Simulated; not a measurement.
# Random alloy of the MnP-type NiSi-NiGe line, x = 0.625 (64 atoms): geometry optimisation

How does random alloy of the MnP-type NiSi-NiGe line, x = 0.625 (64 atoms) relax, and what do bonds and levels look like afterwards?

Method: Kohn-Sham DFT, PBE, PAW (set soft_2), plane waves.

This is a report of a sequence of runs, with most program output left out.

## 1. Starting point

The cell holds 64 atoms: 32 Ni, 12 Si and 20 Ge. Its edges and angles: a = 10.668 Å, b = 6.838 Å, c = 11.535 Å, α = 90.0°, β = 90.0°, γ = 90.0°. It derives from SiNi (MnP-type NiSi-NiGe) and NiGe, repeated 2×2×2. MnP-type NiSi-NiGe: 64 atoms, 20 of 32 Si sites given to Ge at random, cell and internal coordinates interpolated linearly between the end members (Vegard's rule); not relaxed, displaced by a Gaussian of 0.02 Å. Lattice constants are starting values near those of PBE.

Before any run, some limits are plain. The host structure and its lattice constant were typed by rule, without a check against the phase diagram. The main run has no spin polarisation, so moments on Ni can't form in it, and no Hubbard term.

## 2. Single point at the start

The forces at the start show how far the geometry lies from a minimum of this functional.

File input.yaml:

```yaml
crystal:
  lattice:
    - [10.6675, 0.0, 0.0]
    - [0.0, 6.8375, 0.0]
    - [0.0, 0.0, 11.535]
  atoms:
    - { symbol: Ni, position: [0.00695, 0.12321, 0.09283] }
    - { symbol: Ni, position: [0.24409, 0.37753, 0.33976] }
    - { symbol: Ni, position: [0.49937, 0.37277, 0.4068] }
    - { symbol: Ni, position: [0.25343, 0.12928, 0.15268] }
    - { symbol: Si, position: [0.0889, 0.12388, 0.29527] }
    - { symbol: Ge, position: [0.15844, 0.3745, 0.04178] }
    - { symbol: Ge, position: [0.41058, 0.3767, 0.20479] }
    - { symbol: Ge, position: [0.34165, 0.12764, 0.45757] }
[... 52 atom lines left out ...]
    - { symbol: Ge, position: [0.58711, 0.62592, 0.79417] }
    - { symbol: Si, position: [0.66292, 0.87468, 0.54223] }
    - { symbol: Si, position: [0.91156, 0.8757, 0.70719] }
    - { symbol: Ge, position: [0.83936, 0.62839, 0.95734] }
kpoints:
  mp_grid: { grid: [2, 3, 2] }
hamiltonian:
  xc: pbe
scf:
  occupations: { method: fermi_dirac, width: 0.1 }
output:
  forces: true
```

On the command line:

```console
$ dft run input.yaml --threads 11 --pin off --max-ram 102400MiB --backend cuda --events-out ev --progress --plain --runs-dir out
```

Wall time 4.8 s (1 × NVIDIA H100 80GB HBM3 with 11 threads of AMD EPYC 7R13 (Zen 3), shared host); peak memory 1.4 GiB; 9.5 s of CPU time.

That memory is the host's; the program planned up to 30.6 GiB on the GPU.

The run gave:

| Quantity | Value |
| --- | --- |
| free energy | -280423.4568 eV |
| free energy per atom | -4381.6165 eV/atom |
| SCF cycles | 9 |
| r.m.s. force component | 0.3546 eV/Å |
| longest force | 1.144 eV/Å |
| Fermi energy | 14.87 eV |

The r.m.s. force component of 0.35 eV/Å sets the starting point.

Length of the force by element:

```csv
element,coordination,atoms,mean length of the force (eV/Å),spread,least,most
Ge,all,20,0.564,0.224,0.133,0.910
Ni,all,32,0.632,0.208,0.121,1.14
Si,all,12,0.452,0.115,0.221,0.596
```

## 3. Cell and atoms relaxed

The cell is relaxed with the atoms, since the starting lattice needn't suit this functional.

Changes to input.yaml since step 2:

```diff
@@ -15 +15,5 @@
   forces: true
+relax:
+  f_tol: 0.04
+  max_steps: 150
+  cell: {}
```

Elapsed: 14 s, on 1 × NVIDIA H100 80GB HBM3 with 11 threads; peak memory 1.5 GiB; 57 s of CPU time.

That memory is the host's; the program planned up to 31.1 GiB on the GPU.

The program notes that the band table was not solved further than the SCF left it.

The steps of the relaxation:

```
step  energy less that of the first step (eV)  largest force component (eV/Å)  pressure (GPa)  volume (Å³)
   1                                   0.0000                          0.8915           -0.10       841.35
   2                                  -0.8239                          0.5692           -0.35       842.80
   3                                  -1.1414                          0.4629            0.45       840.36
   4                                  -1.2657                          0.0767           -0.29       844.38
   5                                  -1.2815                          0.0091            0.01       842.50
  6*                                  -1.2818                          0.0091            0.01       842.50
```

Relaxation steps marked * repeat the geometry before them on a plane-wave basis chosen anew for their cell, so energy and pressure can jump there.

```csv
cell as run,before,after,change
a (Å),10.668,10.760,+0.9 %
b (Å),6.838,6.728,-1.6 %
c (Å),11.535,11.638,+0.9 %
α (°),90.00,90.03,+0.0 %
β (°),90.00,90.01,+0.0 %
γ (°),90.00,89.98,-0.0 %
volume (Å³/atom),13.15,13.16,+0.1 %
```

The atoms that moved most (Å, as changes of fractional coordinates times the final cell):

```csv
atom,dx,dy,dz,length
Ni36,-0.023,-0.130,0.041,0.138
Ni4,-0.096,-0.071,0.058,0.133
Ni1,-0.030,-0.100,0.077,0.129
Ge31,-0.120,-0.004,0.029,0.123
Ni57,0.000,0.118,-0.019,0.120
Ge61,0.105,0.007,-0.057,0.120
Ni52,-0.041,0.109,-0.010,0.117
Ni12,-0.029,0.100,-0.048,0.115
```

The relaxation changed the energy by -20.0 meV/atom, and atoms moved by 0.082 Å r.m.s., 0.14 Å at most.

## 4. Local order after relaxation

Density 7.23 g/cm³, 13.16 Å³ an atom.

g(r), total and by pair (bins of 0.2 Å):

| r (Å) | total | Ni-Ni | Ni-Ge | Ni-Si | Ge-Ge | Ge-Si | Si-Si |
| --- | --- | --- | --- | --- | --- | --- | --- |
| 2.20 | 0.28 | 0.00 | 0.00 | 1.52 | 0.00 | 0.00 | 0.00 |
| 2.40 | 4.71 | 0.00 | 9.21 | 9.75 | 0.00 | 0.00 | 0.00 |
| 2.60 | 0.57 | 0.55 | 1.39 | 0.00 | 0.00 | 0.00 | 0.00 |
| 2.80 | 1.79 | 4.50 | 0.00 | 0.00 | 2.54 | 2.89 | 2.51 |
| 3.00 | 0.10 | 0.38 | 0.00 | 0.00 | 0.00 | 0.00 | 0.00 |
| 3.20 | 0.33 | 0.76 | 0.00 | 0.00 | 0.78 | 0.53 | 0.00 |
| 3.40 | 1.89 | 0.84 | 0.00 | 0.00 | 6.57 | 6.64 | 7.28 |
| 3.60 | 0.35 | 0.26 | 0.63 | 0.39 | 0.00 | 0.11 | 0.00 |
| 3.80 | 0.44 | 0.13 | 0.22 | 0.43 | 0.79 | 1.22 | 0.93 |
| 4.00 | 1.31 | 1.19 | 1.64 | 2.15 | 0.43 | 0.45 | 0.00 |
| 4.20 | 1.94 | 2.91 | 2.58 | 2.16 | 0.00 | 0.00 | 0.00 |
| 4.40 | 0.95 | 3.71 | 0.05 | 0.00 | 0.00 | 0.00 | 0.00 |
| 4.60 | 0.42 | 0.10 | 0.48 | 0.49 | 0.00 | 0.83 | 1.50 |
| 4.80 | 1.21 | 0.00 | 1.34 | 1.23 | 2.68 | 2.19 | 1.04 |
| 5.00 | 0.87 | 0.00 | 1.68 | 1.83 | 0.00 | 0.00 | 0.00 |
| 5.20 | 0.68 | 0.16 | 1.44 | 0.90 | 0.00 | 0.10 | 0.17 |
| 5.40 | 0.97 | 0.83 | 0.84 | 1.29 | 1.09 | 0.95 | 1.10 |
| 5.60 | 1.05 | 0.44 | 1.40 | 1.24 | 1.04 | 1.00 | 1.34 |
| 5.80 | 1.67 | 1.26 | 0.59 | 0.74 | 4.30 | 3.99 | 4.00 |
| 6.00 | 0.54 | 0.80 | 0.54 | 0.51 | 0.27 | 0.39 | 0.00 |
| 6.20 | 0.76 | 1.34 | 0.28 | 0.34 | 0.88 | 1.25 | 1.21 |
| 6.40 | 1.19 | 2.21 | 0.76 | 0.89 | 0.92 | 1.04 | 0.57 |
| 6.60 | 1.30 | 1.81 | 1.56 | 1.53 | 0.19 | 0.41 | 0.31 |
| 6.80 | 1.63 | 1.81 | 1.79 | 1.53 | 1.87 | 0.73 | 1.84 |
| 7.00 | 0.46 | 0.38 | 0.33 | 0.57 | 0.45 | 0.72 | 0.77 |
| 7.20 | 0.86 | 0.59 | 1.21 | 1.03 | 0.70 | 0.40 | 0.71 |
| 7.40 | 0.88 | 0.29 | 1.03 | 1.15 | 1.03 | 1.09 | 1.02 |
| 7.60 | 0.86 | 0.37 | 1.06 | 0.97 | 0.94 | 1.07 | 1.15 |

## 5. Single point at the relaxed geometry

One more single point at the end of the walk gives the fuller output and checks the residual forces.

File input.yaml:

```yaml
crystal:
  lattice:
    - [10.7598, 0.0018, -0.00122]
    - [0.00115, 6.72793, -0.00165]
    - [-0.00132, -0.00278, 11.63819]
  atoms:
    - { symbol: Ni, position: [0.00416, 0.10842, 0.09946] }
    - { symbol: Ni, position: [0.23698, 0.37533, 0.34263] }
    - { symbol: Ni, position: [0.50083, 0.36449, 0.40309] }
    - { symbol: Ni, position: [0.24447, 0.1187, 0.15767] }
    [... 54 atom lines left out ...]
    - { symbol: Ni, position: [0.00048, 0.87651, 0.90601] }
    - { symbol: Ni, position: [0.75975, 0.63574, 0.6525] }
    - { symbol: Ge, position: [0.59686, 0.62699, 0.78924] }
    - { symbol: Si, position: [0.66252, 0.87544, 0.53793] }
    - { symbol: Si, position: [0.91021, 0.87677, 0.70912] }
    - { symbol: Ge, position: [0.84424, 0.62911, 0.95978] }
kpoints:
  mp_grid: { grid: [2, 3, 2] }
hamiltonian:
  xc: pbe
scf:
  occupations: { method: fermi_dirac, width: 0.1 }
output:
  forces: true
  stress: true
  populations: true
  dos:
    method: { smearing: { sigma: 0.08 } }
    de: 0.05
    projected: { site_lists: { Ge: [Ge], Ni: [Ni], Si: [Si] } }
  eigenvalues: true
  write_density: true
  write_potential: true
  volumetric_format: npy
```

Wall time 4.8 s (1 × NVIDIA H100 80GB HBM3 with 11 threads); peak memory 2.6 GiB; 18 s of CPU time.

That memory is the host's; the program planned up to 35.5 GiB on the GPU.

The run gave:

- free energy: -280424.7386 eV
- free energy per atom: -4381.6365 eV/atom
- SCF cycles: 9
- pressure: 0.01088 GPa
- r.m.s. force component: 0.00296 eV/Å
- longest force: 0.00996 eV/Å
- Fermi energy: 14.9 eV
- levels partly filled by over 2 per cent: 58
- spilling of the projection: 0.007169

Density of states as counts of states in windows of 1 eV (from the Fermi level), total and the larger projections:

| from (eV) | to (eV) | total | Ni d | Ge p | Si p | Ge s | Ni s |
| --- | --- | --- | --- | --- | --- | --- | --- |
| -14 | -13 | 0.0 | 0.0 | 0.0 | 0.0 | 0.0 | 0.0 |
| -13 | -12 | 3.9 | 0.0 | 0.3 | 0.2 | 1.4 | 1.5 |
| -12 | -11 | 9.1 | 0.1 | 1.2 | 0.7 | 3.6 | 2.3 |
| -11 | -10 | 9.8 | 0.3 | 1.5 | 0.9 | 4.1 | 1.4 |
| -10 | -9 | 12.1 | 0.6 | 1.8 | 1.1 | 5.4 | 1.4 |
| -9 | -8 | 20.4 | 2.2 | 2.1 | 1.1 | 8.4 | 1.9 |
| -8 | -7 | 8.7 | 1.4 | 0.6 | 0.4 | 2.1 | 0.4 |
| -7 | -6 | 4.9 | 0.9 | 1.8 | 1.2 | 0.2 | 0.7 |
| -6 | -5 | 26.4 | 6.8 | 9.1 | 5.9 | 1.1 | 2.3 |
| -5 | -4 | 31.8 | 14.1 | 8.0 | 5.2 | 1.2 | 2.1 |
| -4 | -3 | 91.0 | 66.9 | 12.0 | 7.4 | 0.8 | 1.8 |
| -3 | -2 | 118.0 | 102.1 | 8.0 | 4.0 | 0.5 | 0.8 |
| -2 | -1 | 88.8 | 76.5 | 5.5 | 3.1 | 0.9 | 0.8 |
| -1 | 0 | 23.0 | 14.1 | 3.9 | 2.3 | 1.0 | 0.4 |
| 0 | 1 | 26.8 | 11.0 | 6.8 | 4.2 | 2.1 | 0.9 |
| 1 | 2 | 23.2 | 6.9 | 7.0 | 4.2 | 1.7 | 1.1 |
| 2 | 3 | 24.3 | 5.1 | 8.4 | 4.9 | 1.3 | 2.1 |
| 3 | 4 | 27.4 | 3.8 | 10.0 | 5.9 | 1.1 | 3.3 |
| 4 | 5 | 20.9 | 2.0 | 8.0 | 4.7 | 0.6 | 2.2 |

Between -26 and -14 eV lie 200 more states.

The stored curve holds about 648 of the 904 electrons; the rest, give or take the few that broadening carries across the Fermi level, lie in deeper levels below its range.

The levels nearest the highest filled one (over half full), pooled over k-points and spins:

```csv
level less the highest filled one (eV),occupation
-0.0492,1.41
-0.0408,1.37
-0.0322,1.33
-0.0221,1.29
-0.0127,1.24
0,1.18
0.112,0.64
0.161,0.447
0.184,0.373
0.186,0.366
0.192,0.349
0.202,0.32
```

Electrostatic potential energy in the ac plane at fractional y = 0.115, with atoms of Ni and Si and Ge within 0.2 Å of it. With pseudopotentials it is smooth inside the atoms' cores, unlike the true potential.

Values in eV, 13 rows by 16 columns, each cell a mean:
```
 17  17  17  15  -4 -26 -14  12  17  17  17  15  -5 -26 -14  12
 12   3   8  16  12   3   8  16  12   3   8  16  12   3   9  16
 -4 -26 -14  13  17  17  17  15  -5 -26 -14  13  17  17  17  16
  7  -4   2   0  -3  13  16  15   7  -4   3  -1  -9  11  17  15
-22   8  11 -32 -43   4  15  -7 -20   6  13 -27 -45  -2  14 -12
-34   5  15   8   3  10  11 -22 -40   0  16  10   4  10  10 -23
 14  17  17  15  -2 -21  -8  11  12  16  17  16   0 -20 -10  11
 16  15  16  16   1 -17  -5  14  16  15  16  16   3 -16  -7  14
 -1 -25  -5  15  16  14  16  16   4 -23  -8  14  16  14  15  15
 -6 -34 -10  11  13  17  17  16  -1 -35 -16  10  13  16  17  15
  2  10   9 -30 -34   7  16  10   4   9  10 -26 -37   4  16   9
-45   0  13 -14 -18  11  13 -26 -46  -4  14 -10 -20   8  12 -30
 -6  12  17  15   8  -4   2   0  -9  10  16  15   7  -4   2   0
```
Columns run along a (10.8 Å; values clipped at the 3rd and 97th percentile), rows up along c (11.6 Å). Atoms in or near the plane, at fractional coordinates: Ni at (0.00, 0.10), Ni at (0.24, 0.16), Si at (0.09, 0.29), Ge at (0.34, 0.46), Ni at (0.00, 0.60), Ni at (0.25, 0.65), Ge at (0.10, 0.79), Ge at (0.34, 0.96), Ni at (0.51, 0.10), Ni at (0.75, 0.16), Si at (0.60, 0.29), Ge at (0.85, 0.46), Ni at (0.51, 0.59), Ni at (0.76, 0.66) and more.

Valence density in the ac plane at fractional y = 0.115, with atoms of Ni and Si and Ge within 0.2 Å of it. It is the smooth field of the valence electrons, not physical close to the nuclei.

Ten steps, logarithmic in the rise over the least value, from '_' (0 e/Å³) to '@' (45 e/Å³), each cell a mean:
```
________________::**@@##--..__________________::**@@##--..__
________________..++##++::____________________..++##++::____
__________________......________________________......______
__..----::______________________::--==::____________________
..==%%%%++..__________________..==%%%%++..__________________
..--**##==..__________________..--####==..__________________
__..::::....::::::..____________..::::....::----..__________
......____::++%%##--..______........____..++%%%%++..______..
**==..____::**%%%%==..____::++**++::____..++%%%%++..__..::++
@@##--____..::==--..____..--##@@%%--..____::----::____..==%%
**==..________............::++##++::__________..........::++
..______________..--==--..........____________..::==--......
________________::**@@##::..__________________::**@@##--..__
________________::++##++::____________________..==##**::..__
________________....::..________________________..::....____
__..____________________________....________________________
__________..____________________________..__________________
________....__________________________......________________
............::----..____________..........::----..__________
::....__..::##@@##--..______........__..::**%%%%==..______..
##++::____::##@@##--______::++##++::____::**%%%%==..____::**
@@##--..__..--==--..____..--##@@%%==..__..::==--..____..==%%
**==..__________..........::++**++::__________..........::++
..______________..::==--..........____________..::==--......
```
Columns run along a (10.8 Å), rows up along c (11.6 Å). Atoms in or near the plane, at fractional coordinates: Ni at (0.00, 0.10), Ni at (0.24, 0.16), Si at (0.09, 0.29), Ge at (0.34, 0.46), Ni at (0.00, 0.60), Ni at (0.25, 0.65), Ge at (0.10, 0.79), Ge at (0.34, 0.96), Ni at (0.51, 0.10), Ni at (0.75, 0.16), Si at (0.60, 0.29), Ge at (0.85, 0.46), Ni at (0.51, 0.59), Ni at (0.76, 0.66) and more.

Within 0.4 eV of the Fermi level the largest share is Ni d (53 % of the projected weight).

Local excerpt of 11 atoms (numbers count through the whole input) about Ni26, picked at random; x, y, z are measured from there.

| atom | x | y | z | distance (Å) |
| --- | --- | --- | --- | --- |
| Ni26 | 0.00 | 0.00 | 0.00 | 0.00 |
| Si32 | 1.02 | -1.61 | 1.32 | 2.32 |
| Ge31 | 1.66 | 0.06 | -1.65 | 2.34 |
| Si22 | -0.95 | 0.05 | 2.20 | 2.40 |
| Ge16 | 1.05 | 1.75 | 1.29 | 2.41 |
| Ge29 | -1.69 | -1.63 | -0.71 | 2.45 |
| Ge13 | -1.64 | 1.77 | -0.68 | 2.50 |
| Ni59 | -2.66 | 0.07 | 0.65 | 2.73 |
| Ni27 | 2.69 | 0.01 | 0.69 | 2.77 |
| Ni28 | 0.02 | -1.69 | -2.31 | 2.86 |
| Ni12 | 0.03 | 1.83 | -2.31 | 2.95 |

## 6. K-mesh 3×4×3

Large cells are often run on few k-points; this run checks whether the reference had enough.

Changes to input.yaml since step 5:

```diff
@@ -8,3 +8,3 @@
 kpoints:
-  mp_grid: { grid: [2, 3, 2] }
+  mp_grid: { grid: [3, 4, 3] }
 hamiltonian:
@@ -22,4 +22 @@
   eigenvalues: true
-  write_density: true
-  write_potential: true
-  volumetric_format: npy
```

It took 8.9 s on 1 × NVIDIA H100 80GB HBM3 with 11 threads; peak memory 3.1 GiB; 41 s of CPU time.

That memory is the host's; the program planned up to 42.3 GiB on the GPU.

Geometry and reference: those of the single point at the relaxed geometry.

Forces differ from those of the single point at the relaxed geometry by 9.0 meV/Å r.m.s.; the energy by +5.0 meV/atom and the pressure by +0.093 GPa. It took 8.9 s and 9 cycles; the reference's time can't be set against it, since the two runs asked for unlike analyses.

## 7. Functional r2SCAN (500 eV)

The meta-GGA r2SCAN uses the kinetic energy density as well as the density and its gradient. Besides, the cutoff goes from 420 to 500 eV.

This step: Kohn-Sham DFT, r2SCAN, PAW (set soft_2), plane waves.

Changes to input.yaml since step 6:

```diff
@@ -8,5 +8,5 @@
 kpoints:
-  mp_grid: { grid: [3, 4, 3] }
+  mp_grid: { grid: [2, 3, 2] }
 hamiltonian:
-  xc: pbe
+  xc: r2scan
 scf:
```

Run time: 8.8 s. Hardware: 1 × NVIDIA H100 80GB HBM3 with 11 threads; peak memory 3 GiB; 34 s of CPU time.

That memory is the host's; the program planned up to 37.1 GiB on the GPU.

Geometry and reference: those of the single point at the relaxed geometry.

Forces differ from those of the single point at the relaxed geometry by 55 meV/Å r.m.s.; the pressure by -4.9 GPa. It took 8.8 s and 21 cycles; the reference's time can't be set against it, since the two runs asked for unlike analyses.

## 8. Functional PBEsol

PBEsol restores the gradient expansion of exchange for slowly varying densities and usually gives shorter bonds in solids than PBE.

This step: Kohn-Sham DFT, PBEsol, PAW (set soft_2), plane waves.

Changes to input.yaml since step 7:

```diff
@@ -10,3 +10,3 @@
 hamiltonian:
-  xc: r2scan
+  xc: pbesol
 scf:
```

The job ended after 5.1 s (1 × NVIDIA H100 80GB HBM3 with 11 threads; peak memory 2.6 GiB).

That memory is the host's; the program planned up to 35.5 GiB on the GPU.

Geometry and reference: those of the single point at the relaxed geometry.

Forces differ from those of the single point at the relaxed geometry by 28 meV/Å r.m.s.; the pressure by -6.4 GPa.

## 9. Cost against change

Differences are against the single point at the relaxed geometry (Kohn-Sham DFT, PBE, PAW (set soft_2), plane waves), whose r.m.s. force component is 0.00296 eV/Å. Energies are set beside the reference only for runs with its functional, potentials and electron count. Times are for 1 × NVIDIA H100 80GB HBM3 with 11 threads of AMD EPYC 7R13 (Zen 3), shared host. The reference's time includes grids, which some other runs skip.

```
                       run  Δ force, r.m.s. (meV/Å)  Δ energy (meV/atom)  Δ pressure (GPa)  cycles   time  host memory (GiB)  planned on the GPU (GiB)
                 reference                        -                    -                 -       9  4.8 s                2.6                        36
              k-mesh 3×4×3                     8.96                 4.96            0.0933       9  8.9 s                3.1                        42
functional r2SCAN (500 eV)                     54.8                    -             -4.94      21  8.8 s                3.0                        37
         functional PBEsol                     28.1                    -             -6.39      10  5.1 s                2.6                        36
```

## 10. What came out

| Quantity | Value |
| --- | --- |
| energy change in the relaxation | -20.03 meV/atom |
| r.m.s. displacement | 0.082 Å |
| largest displacement | 0.138 Å |
| free energy per atom | -4381.6365 eV/atom |
| density | 7.229 g/cm³ |
| pressure | 0.01088 GPa |
| r.m.s. force component | 0.00296 eV/Å |
| wall time of the 6 DFT runs | 46 s |

In words: Relaxation lowers the energy by 20.0 meV/atom and moves atoms by 0.082 Å r.m.s.; the r.m.s. force component goes from 0.35 to 0.0030 eV/Å. Displacements are taken in the final cell, so they leave out its strain. The cell grew by 0.1 % in volume. From the first step to the last the energy fell by 1.282 eV, across changes of basis, and the largest move was 0.14 Å (Ni36). 58 levels are partly filled, by over 2 % (on the run's k-points): no clear gap opens at this level.

Among the changes of functional, dispersion, potentials or spin set against this reference, functional r2SCAN (500 eV) moves the forces most, by 55 meV/Å r.m.s.

[Logs are printed without paths, hosts, clocks, repeated set-up lines and the standing remarks that a program may print on its own settings, such as how far it seeks lower states.]

[Hosts, paths, dates, database ids (printed as entryN), source tags and the programs' standing remarks are cut or masked in the printed files.]
